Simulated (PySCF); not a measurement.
H₄Si₂, SMILES [SiH2]=[SiH2]. Atoms are numbered in the order given.

```xyz
6

Si    -1.0746    -0.0597     0.0000
Si     1.0746     0.0597     0.0000
H     -1.8298     0.2454    -1.2330
H     -1.8298     0.2454     1.2330
H      1.8298    -0.2454     1.2330
H      1.8298    -0.2454    -1.2330
```

Geometry: TPSSh-D3(BJ)/def2-TZVP.

Vertical ionisation energy (IE) and electron affinity (EA) in eV. Rows of orbital energies are one-electron estimates. Where ΔSCF, EOM or ADC give a negative EA the extra electron is unbound and the value depends on the basis.

```json
[
 {"level": "−ε(HOMO), −ε(LUMO), B3LYP/def2-TZVPD (PySCF)", "IE": "5.92", "EA": "2.24"},
 {"level": "−ε(HOMO), −ε(LUMO), HF/def2-TZVPD (PySCF)", "IE": "…", "EA": "…"},
 {"level": "ADC(2)/aug-cc-pVDZ (PySCF)", "IE": "7.84", "EA": "0.31"}
]
```

What belongs in the gaps? (Estimate from the structure and the level; the computed values follow.)


- −ε(HOMO), −ε(LUMO), HF/def2-TZVPD (PySCF), IE: 7.63
- −ε(HOMO), −ε(LUMO), HF/def2-TZVPD (PySCF), EA: -0.75

Beyond the first one, list the lowest photoelectron lines from ADC(2)/aug-cc-pVDZ (PySCF) with their pole strengths (two spins summed). (The exact figures need the calculation; the answer reports its results.)

11.34 eV (1.79), 12.13 eV (1.77), 12.81 eV (1.74), 15.82 eV (0.07), 16.04 eV (1.60).
